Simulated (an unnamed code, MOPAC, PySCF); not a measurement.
Ligand exchange on a metal centre used in film growth or etching (Zr OH-NH2). Isolated molecules, 0 K electronic values unless said otherwise. One relaxed conformer stands for each flexible species; it need not be the lowest.

Quantity: redistribution energy (mixed species minus the weighted end members), in eV. Semi-empirical values (MOPAC) are differences of heats of formation.

Level 1: frozen-core CCSD(T)/def2-TZVPP // PBE-D3(BJ)/def2-SVP (unnamed code)
Level 2: PBE-D3(BJ)/def2-TZVP // PBE-D3(BJ)/def2-SVP (PySCF)
Level 3: PBE/6-31G* (LANL2DZ on Zr) // PBE-D3(BJ)/def2-SVP (PySCF)
Level 4: PM6 // PBE-D3(BJ)/def2-SVP (MOPAC)

```tsv
species	level 1	level 2	level 3	level 4
3 of 4 OH replaced by NH2: [Zr(OH)(NH2)3]	-0.032	-0.040	-0.064	0.000
1 of 4 OH replaced by NH2: [Zr(OH)3(NH2)]	-0.016	-0.038	?	0.342
2 of 4 OH replaced by NH2: [Zr(OH)2(NH2)2]	-0.022	-0.042	?	0.282
```

Question: Complete the blanks.

Answer: 
- 1 of 4 OH replaced by NH2: [Zr(OH)3(NH2)], level 3: -0.107
- 2 of 4 OH replaced by NH2: [Zr(OH)2(NH2)2], level 3: -0.106
